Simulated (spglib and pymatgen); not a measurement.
KSbWO$_{6}$ in Ima2

Space group Ima2 (No. 46); a = 7.2829 Å, b = 10.4494 Å, c = 7.4023 Å, α = 90.00°, β = 90.00°, γ = 90.00°

```csv
atom,site,symmetry,x,y,z
K,4b,m..,0.2500,0.6530,0.0582
Sb,4a,..2,0.0000,0.0000,0.0012
W,4b,m..,0.2500,0.2487,0.2531
O,4b,m..,0.2500,0.5756,0.4971
O,4b,m..,0.2500,0.3090,0.0004
O,8c,1,0.0596,0.1281,0.1924
O,8c,1,0.0602,0.3733,0.3066
```

### Question
Describe the stacking of atomic layers parallel to (010) and the surface mesh of an ideal cut.

### Answer
Surface mesh 7.283 Å × 7.402 Å, angle 90.0°, area 53.91 Å². The stacking repeats (up to a lateral shift) every 5.225 Å. Layers (atoms within 0.1 Å grouped), per mesh:

| layer | height (Å) | atoms | formal charge | gap to next (Å) |
|---|---|---|---|---|
| 1 | 0.00 | Sb2 | +10 | 0.79 |
| 2 | 0.79 | O | -2 | 0.54 |
| 3 | 1.33 | O4 | -8 | 0.27 |
| 4 | 1.60 | K | +1 | 0.40 |
| 5 | 2.00 | O | -2 | 0.62 |
| 6 | 2.61 | W2 | +12 | 0.62 |
| 7 | 3.23 | O | -2 | 0.40 |
| 8 | 3.63 | K | +1 | 0.27 |
| 9 | 3.89 | O4 | -8 | 0.54 |
| 10 | 4.43 | O | -2 | 0.79 |

With formal charges K +1, Sb +5, W +6, O -2: every repeat unit of whole layers carries a dipole, Tasker type III (polar); the ideal cut needs charge compensation.

Coordinates from mp-1223347 of the Materials Project (computed, not measured). Worked out with spglib and pymatgen to 0.01 Å.
